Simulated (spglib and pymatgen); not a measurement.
Simulated powder pattern, Cu Kα1, λ = 1.54056 Å (kinematic, ideal powder, no thermal factors, no anomalous dispersion; the 14 strongest lines at most, above 1 %, up to 2θ = 90°):

```csv
2θ (°),I/Imax (%)
12.33,16
28.83,28
33.02,23
36.15,99
36.21,100
37.60,65
48.01,25
53.19,20
55.97,29
57.95,12
59.72,13
71.16,12
72.59,15
72.75,19
```

Question: Pick the candidate that matches the pattern.
A) HoIr, Pm-3m (No. 221), a = b = c = 3.3899 Å, α = β = γ = 90.00°
B) Ho3Ir, Pnma (No. 62), a = 7.1729 Å, b = 9.1178 Å, c = 6.3944 Å, α = β = γ = 90.00°
C) Ho5Ir3, P6₃/mcm (No. 193), a = b = 8.2806 Å, c = 6.1884 Å, α = β = 90.00°, γ = 120.00°
D) P2Ir, P2₁/c (No. 14), a = 5.7723 Å, b = 5.8067 Å, c = 5.8725 Å, α = γ = 90.00°, β = 111.25°

Answer: C, Ho5Ir3, P6₃/mcm (No. 193), a = b = 8.2806 Å, c = 6.1884 Å, α = β = 90.00°, γ = 120.00°

Other candidates: HoIr, DFT-relaxed, Materials Project mp-11476; Ho3Ir, DFT-relaxed, Materials Project mp-1189120; P2Ir, DFT-relaxed, Materials Project mp-10155.

Structure: Materials Project mp-1188086, relaxed with DFT. Analysis: spglib and pymatgen, 0.01 Å.
